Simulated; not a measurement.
# Al2SeTe monolayer in a perpendicular field, part 2 of 2

Wanted: the out-of-plane response of the Al2SeTe monolayer. A positive field points along +c.

Plane-wave DFT, PBE-D3(BJ), built-in PAW.

So far. Step 2 (Relaxation): The lattice constant a goes from 3.947 to 3.902 Å.

### Step 3. Single point, field 0

A sawtooth potential applies the field, turning back in the middle of the vacuum. With the dipole correction the typed value is the field outside the slab. The induced dipole is small, so the SCF threshold is tight.

The cell differs from the one that the last finished run ended in (c 40.186 → 23.017 Å).

Contents of input.yaml:

```yaml
crystal:
  lattice:
    - [3.9021874165, 0.0, 0.0]
    - [-1.9510937083, 3.379393433, 0.0]
    - [0.0, 0.0, 23.0171384526]
  atoms:
    - { symbol: Te, position: [0.3333333333, 0.6666666667, 0.3910129845] }
    - { symbol: Al, position: [0.0, 0.0, 0.4504007122] }
    - { symbol: Al, position: [0.0, 0.0, 0.5614084427] }
    - { symbol: Se, position: [0.3333333333, 0.6666666667, 0.6089870155] }
kpoints:
  mp_grid: { grid: [12, 12, 1] }
  band_path:
    path: [[0, 0, 0], [0.5, 0, 0], [0.33333333, 0.33333333, 0], [0, 0, 0]]
    npoints: 16
hamiltonian:
  xc: pbe
  dispersion: d3bj
scf:
  occupations: { method: fermi_dirac, width: 0.02585 }
  convergence: { dr2_threshold: 1.0e-10 }
efield:
  axis: 3
  dipole_correction: true
  ramp_position: 0.97
  ramp_width: 0.06
  amplitude: 0
output:
  dos: { projected: true, e_range: [-6, 5] }
  write_potential: true
  write_density: true
  volumetric_format: npy
  elf: true
```

The run is started by

```console
$ dft run input.yaml --threads 2 --pin off --max-ram 3072MiB --backend cpu --events-out ev --progress --plain --runs-dir out
```

Numbers of over 12 decimals in the logs are rounded to 6 here.

The program printed:

```text
[...]
Crystal: 4 atoms, lattice volume = 303.528 Å³
Basis set: ecut = 420 eV, 5993 PW (Γ)
Bands: 23, of which v1, the nominal top of the filled ones, is band 19 counted from 1 (18 counted from 0)
Symmetry: 6 space group operations
[...]
k-points: 19 of 144 (time reversal used)
[...]
SCF iter   1: F=—  HF=-13527.014676 eV  |F-HF|=—  |Δ(HF+E_count)|=         —  Δρ=1.33e-3  dr2=4.48e-2  ethr=1.77e-3  p=-0.046 e·Å  D=-2.73e-2 V/Å  ΔV_dip=0.63 eV  dr2_dipole=1.76e-2  V_vac-E_F(+/−)=4.83/4.20 eV  ⟨swp⟩=9.4  Hψ=2587  notcnv=0
efield: sawtooth ramp at fractional position 0.9700 (set: `efield.ramp_position`, or a place that a band, a saddle search or an elastic batch's reference lends), width 0.0600; the density the first Hamiltonian is built on has a dipole p = -0.046 e·Å; the dipole correction subtracts the counter field D = -2.73e-2 V/Å, which shifts the + side's vacuum level by +0.63 eV against the − side's; the planar-averaged density in the ramp window peaks in size at 4.7e-6 e/Å³
[...]
SCF iter   2: F=—  HF=-13527.015679 eV  |F-HF|=—  |Δ(HF+E_count)|=   1.00e-3  Δρ=1.23e-3  dr2=3.96e-2  ethr=1.18e-4  p=0.012 e·Å  D=7.22e-3 V/Å  ΔV_dip=-0.17 eV  dr2_dipole=1.41e-2  V_vac-E_F(+/−)=4.38/4.55 eV  ⟨swp⟩=3.9  Hψ=862  notcnv=0
[...]
SCF iter  10: F=-13527.009717 eV  HF=-13527.009717 eV  |F-HF|=0.00e0  |Δ(HF+E_count)|=   1.14e-9  Δρ=9.00e-8  dr2=2.25e-11  ethr=1.00e-12  p=-0.011 e·Å  D=-6.86e-3 V/Å  ΔV_dip=0.16 eV  dr2_dipole=6.60e-13  V_vac-E_F(+/−)=4.56/4.40 eV  ⟨swp⟩=3.6  Hψ=1358  notcnv=0
SCF 1 converged in 10 iterations: F = -13527.009717 eV  dr2 = 2.25e-11
[...]
NSCF: frozen V_eff on 49 k-points
efield: sawtooth ramp at fractional position 0.9700 (kept from the solve that this one continues, or follows in the run), width 0.0600; the density the first Hamiltonian is built on has a dipole p = -0.011 e·Å; the dipole correction subtracts the counter field D = -6.86e-3 V/Å, which shifts the + side's vacuum level by +0.16 eV against the − side's; the planar-averaged density in the ramp window peaks in size at 4.6e-6 e/Å³
WARN: The output density's exchange-correlation potential varies sharply where the density is thin. Do not read a vacuum level from v_tot or v_xc, or from such a field of the output density. On a cell that repeats whose density bears no net charge and no dipole along the vacuum's axis use v_es (v_loc + v_h of the components); under efield.dipole_correction with no amplitude use v_es + v_field, which holds any externa [...]
SCF converged after 10 iterations
Free energy (F): -13527.009717 eV
[...]
Internal energy: -13527.009717 eV  (E = F + TS)
E sigma→0 (E₀):  -13527.009717 eV
Fermi energy:    -0.486366 eV
Dipole field:    D = -0.006857 V/Å  (p = -0.011501 e·Å, saw-weighted, corrected)
Work function:   Φ+ = 4.5556 eV   Φ− = 4.3978 eV
Levels:          The Fermi level and band energies are counted from a zero that moves with the ramp; work functions are not
[...]
--- Band table (eV; the first three rows and the last of 19) ---
  k-point 0: bands = [... 15 lower, -2.8703, -1.7711, -1.2631, -1.2631, 0.6697, 2.3194, 2.8234, 2.8234]
  k-point 1: bands = [... 15 lower, -2.9539, -1.9166, -1.6385, -1.3999, 1.0649, 2.4107, 2.8415, 2.9616]
  k-point 2: bands = [... 15 lower, -3.1640, -2.9727, -1.7246, -1.6285, 1.4594, 1.9894, 3.1274, 3.2265]
  k-point 18: bands = [... 15 lower, -4.8334, -3.6388, -2.8126, -2.7642, 0.3808, 2.1025, 2.5529, 3.3760]
```

Elapsed: 9.5 s, on 2 threads of Intel Xeon Platinum 8488C (Sapphire Rapids), shared host; peak memory 0.63 GiB; 19 s of CPU time.

This step gave:

```
gap on the k-mesh                  : 1.570 eV
dipole along the normal            : -0.01150 e·Å
gap along the path                 : 1.570 eV
smallest direct gap along the path : 1.933 eV
step between the vacuum levels     : 0.1578 eV
ionisation energy, upper face      : 5.332 eV
electron affinity, upper face      : 3.763 eV
ionisation energy, lower face      : 5.175 eV
gap, the smaller of path and mesh  : 1.570 eV
```

Running mean over a fixed 2.7 Å (it still follows the layers) of the planar mean; the ramp of the sawtooth is left out. The electron's electrostatic potential energy less the Fermi level by z:

| z (Å) | electron's electrostatic potential energy less the Fermi level (eV) |
| --- | --- |
| 4 | 4.40 |
| 5 | 4.39 |
| 6 | 4.32 |
| 7 | 3.25 |
| 8 | 1.25 |
| 9 | -1.99 |
| 10 | -2.57 |
| 11 | -1.60 |
| 12 | -1.46 |
| 13 | -3.24 |
| 14 | -2.86 |
| 15 | 0.627 |
| 16 | 3.72 |
| 17 | 4.51 |
| 18 | 4.55 |
| 19 | 4.56 |

The density of states has structure finer than the step of the table below, so its rows give means over 0.25 eV, whole bins alone (the curve runs from -6 to 2.79 eV). Peaks (eV: height): -4.040: 10.5, -3.270: 6.04, -3.020: 6.90, -2.470: 7.42, -2.090: 4.93, 1.990: 6.97, 2.520: 6.42.

Density of states against energy, zero at the Fermi level of the run, which the smearing sets inside the gap; means over each step:

| energy (eV) | density of states (states/eV a cell) |
| --- | --- |
| -5.75 | 1.94 |
| -5.50 | 0.905 |
| -5.25 | 0.702 |
| -5.00 | 0.693 |
| -4.75 | 1.05 |
| -4.50 | 1.11 |
| -4.25 | 1.85 |
| -4.00 | 4.68 |
| -3.75 | 2.63 |
| -3.50 | 3.15 |
| -3.25 | 3.76 |
| -3.00 | 4.26 |
| -2.75 | 3.11 |
| -2.50 | 4.02 |
| -2.25 | 2.13 |
| -2.00 | 3.01 |
| -1.75 | 1.97 |
| -1.50 | 1.95 |
| -1.25 | 2.78 |
| -1.00 | 0.715 |
| -0.75 | 0.101 |
| -0.50 | 0 |
| -0.25 | 0 |
| 0.00 | 0 |
| 0.25 | 0 |
| 0.50 | 0 |
| 0.75 | 0.192 |
| 1.00 | 2.06 |
| 1.25 | 2.08 |
| 1.50 | 1.39 |
| 1.75 | 1.64 |
| 2.00 | 2.35 |
| 2.25 | 1.33 |
| 2.50 | 3.83 |

Projected DOS per atom over height of the atomic layer and energy from the Fermi level. Layers: Te Al Al Se from below.

Values in states/eV, 22 rows by 4 columns, each cell a mean:
```
0.51 1.14 1.02 0.41
0.26 0.49 0.42 0.20
0.27 0.48 0.74 0.28
0.24 0.36 0.57 0.26
0.34 0.45 0.62 0.36
0.00 0.00 0.01 0.00
0.00 0.00 0.00 0.00
0.00 0.00 0.00 0.00
0.00 0.00 0.00 0.00
0.61 0.22 0.11 0.30
0.95 0.45 0.29 0.44
0.97 0.54 0.34 0.24
1.38 0.70 0.33 0.21
1.56 0.45 0.17 1.44
1.39 0.43 0.27 1.60
0.54 0.30 0.56 2.02
0.75 0.49 0.48 1.15
0.81 0.47 0.59 1.25
0.17 0.09 0.27 0.55
0.23 0.14 0.14 0.24
0.35 0.23 0.10 0.14
0.77 0.61 0.23 0.28
```
Columns: height of the atomic layer (Å) from 9 to 14.0 (not evenly spaced); rows upwards: energy from the Fermi level (eV) from -5.96 to 2.77.

The electronic bands at the labelled points (eV, zero at the Fermi level of the run, which the smearing sets inside the gap):

| point | band 16 | band 17 | band 18 | band 19 | band 20 | band 21 | band 22 | band 23 |
| --- | --- | --- | --- | --- | --- | --- | --- | --- |
| Γ | -2.38 | -1.28 | -0.78 | -0.78 | 1.16 | 2.81 | 3.31 | 3.31 |
| halfway | -3.15 | -2.93 | -1.60 | -1.21 | 1.46 | 2.32 | 3.48 | 3.84 |
| M | -3.36 | -2.65 | -2.18 | -2.18 | 0.79 | 1.62 | 2.49 | 2.85 |
| halfway | -3.60 | -3.26 | -2.48 | -2.15 | 1.17 | 2.31 | 2.98 | 3.41 |
| K | -4.35 | -3.15 | -2.33 | -2.28 | 0.87 | 2.59 | 3.04 | 3.86 |
| halfway | -3.44 | -3.06 | -2.39 | -1.24 | 1.99 | 2.75 | 3.20 | 3.89 |
| Γ | -2.38 | -1.28 | -0.78 | -0.78 | 1.16 | 2.81 | 3.31 | 3.31 |

Electrostatic potential energy in the ca plane at fractional y = 0.667, with atoms of Te and Se within 0.2 Å of it. With pseudopotentials it is smooth inside the atoms' cores, unlike the true potential.

Ten even steps from '0' (-19 eV) to '9' (4 eV), each cell a mean:
```
99999999988876678887667889999999999999999999
99999999998876678887667889999999999999999999
99999999888776678887667889999999999999999999
99999998644577888988776667899999999999999999
99999986112037899999862002799999999999999999
99999982299706899999830230489999999999999999
99999972599905899999721441289999999999999999
99999983299506899999830220489999999999999999
99999986200047889998863003799999999999999999
99999998765677788988777678999999999999999999
```
Columns run along c (16.0 Å, from fractional 0.24 to 0.93 of the cell; values clipped at the 3rd and 97th percentile), rows up along a (3.9 Å). Atoms in or near the plane, at fractional coordinates: Te at (0.39, 0.33), Se at (0.61, 0.33).

Valence density in the ca plane at fractional y = 0.667, with atoms of Te and Se within 0.2 Å of it. It is the smooth field of the valence electrons, not physical close to the nuclei.

Ten steps, logarithmic in the rise over the least value, from '0' (0 e/Å³) to '9' (27 e/Å³), each cell a mean:
```
00000000000110000000000000000000000000000000
00000000000000000000000000000000000000000000
00000000001110000000001100000000000000000000
00000000112111000000011111000000000000000000
00000001234321000000112332100000000000000000
00000012477631000000125884210000000000000000
00000012588731000000126996210000000000000000
00000012467521000000124774210000000000000000
00000001233221000000112332100000000000000000
00000000111111000000011111000000000000000000
```
Columns run along c (16.0 Å, from fractional 0.24 to 0.93 of the cell), rows up along a (3.9 Å). Atoms in or near the plane, at fractional coordinates: Te at (0.39, 0.33), Se at (0.61, 0.33).

ELF in the ca plane at fractional y = 0.667, with atoms of Te and Se within 0.2 Å of it. It is the smooth field of the valence electrons, not physical close to the nuclei.

Values, 6 rows by 16 columns, each cell a mean:
```
0.00 0.00 0.00 0.00 0.00 0.03 0.14 0.33 0.43 0.47 0.52 0.35 0.28 0.09 0.01 0.00
0.00 0.00 0.00 0.00 0.01 0.08 0.30 0.46 0.52 0.43 0.45 0.44 0.43 0.21 0.04 0.00
0.00 0.00 0.00 0.00 0.06 0.46 0.70 0.50 0.63 0.24 0.18 0.65 0.76 0.72 0.31 0.03
0.00 0.00 0.00 0.01 0.15 0.67 0.62 0.08 0.44 0.17 0.13 0.65 0.44 0.85 0.53 0.07
0.00 0.00 0.00 0.01 0.13 0.64 0.65 0.19 0.49 0.18 0.13 0.66 0.57 0.84 0.49 0.06
0.00 0.00 0.00 0.00 0.04 0.34 0.66 0.58 0.65 0.30 0.25 0.62 0.74 0.61 0.21 0.02
```
Columns run along c (16.0 Å, from fractional 0.07 to 0.77 of the cell), rows up along a (3.9 Å). Atoms in or near the plane, at fractional coordinates: Te at (0.39, 0.33), Se at (0.61, 0.33).

The gap is 1.57 eV, with the valence edge 5.33 eV and the conduction edge 3.76 eV under the upper vacuum level. Spin-orbit coupling, left out in this run, matters for the bands of elements this heavy.

### Step 4. Single point, field 0.1 V/Å

Changes to input.yaml since step 3:

```diff
@@ -26,5 +26,4 @@
   ramp_width: 0.06
-  amplitude: 0
+  amplitude: 0.1
 output:
-  dos: { projected: true, e_range: [-6, 5] }
   write_potential: true
@@ -32,2 +31 @@
   volumetric_format: npy
-  elf: true
```

The program printed:

```text
[...]
Crystal: 4 atoms, lattice volume = 303.528 Å³
Basis set: ecut = 420 eV, 5993 PW (Γ)
Bands: 23, of which v1, the nominal top of the filled ones, is band 19 counted from 1 (18 counted from 0)
Symmetry: 6 space group operations
[...]
k-points: 19 of 144 (time reversal used)
[...]
--- Band table (eV; the first three rows and the last of 19) ---
  k-point 0: bands = [... 15 lower, -2.8549, -1.7759, -1.2934, -1.2934, 0.6801, 2.2836, 2.8176, 2.8176]
  k-point 1: bands = [... 15 lower, -2.9385, -1.9443, -1.6479, -1.4301, 1.0759, 2.3943, 2.7971, 2.9559]
  k-point 2: bands = [... 15 lower, -3.1487, -3.0045, -1.7548, -1.6360, 1.4663, 1.9729, 3.1156, 3.2199]
  k-point 18: bands = [... 15 lower, -4.8613, -3.6320, -2.8348, -2.7730, 0.3697, 2.0878, 2.5428, 3.3636]
[key lines of the parts left out:]
SCF converged after 12 iterations
Free energy (F): -13527.011147 eV
Fermi energy:    -0.502185 eV
Dipole field:    D = 0.023908 V/Å  (p = 0.040103 e·Å, saw-weighted, corrected)
```

Elapsed: 9.8 s, on 2 threads; peak memory 0.58 GiB; 19 s of CPU time.

The dipole is 0.0401 e·Å, 0.0516 e·Å from its value without field, and the gap 1.599 eV.

### Step 5. Atoms held, field -0.1 V/Å

Changes to input.yaml since step 4:

```diff
@@ -26,3 +26,3 @@
   ramp_width: 0.06
-  amplitude: 0.1
+  amplitude: -0.1
 output:
```

The program printed:

```text
[...]
Crystal: 4 atoms, lattice volume = 303.528 Å³
Basis set: ecut = 420 eV, 5993 PW (Γ)
Bands: 23, of which v1, the nominal top of the filled ones, is band 19 counted from 1 (18 counted from 0)
Symmetry: 6 space group operations
[...]
k-points: 19 of 144 (time reversal used)
[...]
--- Band table (eV; the first three rows and the last of 19) ---
  k-point 0: bands = [... 15 lower, -2.8869, -1.7675, -1.2339, -1.2339, 0.6577, 2.3508, 2.8275, 2.8275]
  k-point 1: bands = [... 15 lower, -2.9704, -1.8905, -1.6296, -1.3707, 1.0522, 2.4226, 2.8718, 2.9657]
  k-point 2: bands = [... 15 lower, -3.1804, -2.9419, -1.6956, -1.6220, 1.4505, 2.0033, 3.1270, 3.2316]
  k-point 18: bands = [... 15 lower, -4.8062, -3.6480, -2.7902, -2.7564, 0.3907, 2.1157, 2.5616, 3.3868]
[key lines of the parts left out:]
SCF converged after 12 iterations
Free energy (F): -13527.013447 eV
Fermi energy:    -0.471938 eV
Dipole field:    D = -0.037609 V/Å  (p = -0.063085 e·Å, saw-weighted, corrected)
```

The job ended after 9.9 s (2 threads; peak memory 0.59 GiB).

The dipole is -0.0631 e·Å, -0.0516 e·Å from its value without field, and the gap 1.540 eV.

### Step 6. Response, atoms held

This step: plane-wave DFT, PBE-D3(BJ), built-in PAW; response to a field along the normal, atoms held.

The dipoles give the slope, and the difference of two potentials shows where the field is screened.

Numbers from this step:

* equivalent conductor thickness p/(ε₀AE): 7.080 Å
* distance between the outer atoms: 5.017 Å

Table of dipole of the cell by applied field:

| applied field (V/Å) | dipole of the cell (e·Å) |
| --- | --- |
| -0.1000 | -0.0631 |
| 0.0000 | -0.0115 |
| 0.1000 | 0.0401 |

Local field over the applied field, running mean. From the potentials at -0.1 and 0.1 V/Å; running mean over 2.5 Å. The local field over applied field by z:

| z (Å) | local field over applied field |
| --- | --- |
| 4.5 | 0.997 |
| 5.0 | 0.992 |
| 5.5 | 0.977 |
| 6.0 | 0.942 |
| 6.5 | 0.864 |
| 7.0 | 0.730 |
| 7.5 | 0.560 |
| 8.0 | 0.382 |
| 8.5 | 0.215 |
| 9.0 | 0.0986 |
| 9.5 | 0.0603 |
| 10.0 | 0.0681 |
| 10.5 | 0.0846 |
| 11.0 | 0.114 |
| 11.5 | 0.145 |
| 12.0 | 0.137 |
| 12.5 | 0.111 |
| 13.0 | 0.101 |
| 13.5 | 0.110 |
| 14.0 | 0.161 |
| 14.5 | 0.283 |
| 15.0 | 0.452 |
| 15.5 | 0.629 |
| 16.0 | 0.789 |
| 16.5 | 0.902 |
| 17.0 | 0.961 |
| 17.5 | 0.985 |
| 18.0 | 0.995 |
| 18.5 | 0.998 |

Electrons, planar mean, per unit field. Table of induced electron density by z:

| z (Å) | induced electron density (e/Å³ per V/Å) |
| --- | --- |
| 4.5 | 1.3e-5 |
| 5.0 | 3.8e-5 |
| 5.5 | 1.1e-4 |
| 6.0 | 2.9e-4 |
| 6.5 | 7.3e-4 |
| 7.0 | 0.00166 |
| 7.5 | 0.00304 |
| 8.0 | 0.00318 |
| 8.5 | 0.00119 |
| 9.0 | 7.4e-4 |
| 9.5 | 2.7e-4 |
| 10.0 | -0.00106 |
| 10.5 | -0.00116 |
| 11.0 | 4.9e-4 |
| 11.5 | 3.1e-4 |
| 12.0 | -7.6e-4 |
| 12.5 | 2.2e-4 |
| 13.0 | 0.00137 |
| 13.5 | -5.4e-5 |
| 14.0 | -7.5e-4 |
| 14.5 | -0.00182 |
| 15.0 | -0.00347 |
| 15.5 | -0.00258 |
| 16.0 | -0.00123 |
| 16.5 | -5.0e-4 |
| 17.0 | -1.9e-4 |
| 17.5 | -6.6e-5 |
| 18.0 | -2.2e-5 |
| 18.5 | -7.4e-6 |

The smaller of the gaps on the path and on the k-mesh, counted as 0 under 0.03 eV. Table of gap by applied field:

| applied field (V/Å) | gap (eV) |
| --- | --- |
| -0.1000 | 1.54 |
| 0.0000 | 1.57 |
| 0.1000 | 1.60 |

By hand: between -0.1 and 0.1 V/Å the dipole changes by 0.1032 e·Å, a slope of 0.5159 e·Å²/V. A perfect conductor of thickness t has p = ε₀AEt, so t = 180.95 × 0.5159 / 13.187 = 7.08 Å (e/ε₀ = 180.95 V·Å, A in Å²).

The induced dipole is that of a conductor 7.08 Å thick.

### Step 7. Results

```json
{"gap without field": "1.57 eV", "ionisation energy, upper face": "5.33 eV", "electron affinity, upper face": "3.76 eV", "step between the vacuum levels": "0.158 eV", "equivalent conductor thickness, atoms held": "7.08 Å"}
```

**Reading.** The induced dipole equals that of a perfect conductor 7.08 Å thick, while the outer atoms lie 5.02 Å apart; an out-of-plane ε follows only once a thickness t is chosen, by 1 − 1/ε = 7.08 Å / t. The two faces differ: the vacuum level above lies 0.16 eV higher than the one below. The gap goes from 1.57 eV to 1.54 eV at -0.1 V/Å. Semilocal functionals give gaps that are too small, and excitons are not included. Spin-orbit coupling is left out, which matters for the bands of elements this heavy.

[Logs are printed without paths, hosts, clocks, repeated set-up lines and the standing remarks that a program may print on its own settings, such as how far it seeks lower states.]

[Hosts, paths, dates, database ids (printed as entryN), source tags and the programs' standing remarks are cut or masked in the printed files.]

[Maps of the electrostatic potential energy from the program leave out the sawtooth potential of an applied field or a dipole correction, so their vacuum need not be flat; planar profiles and work functions include it.]

[The density of states shown here was stored with 400 of the rows of the run's finer table, so its peaks can read low, often by over a quarter, or be missed, and its means over a window can be off by a tenth or more.]
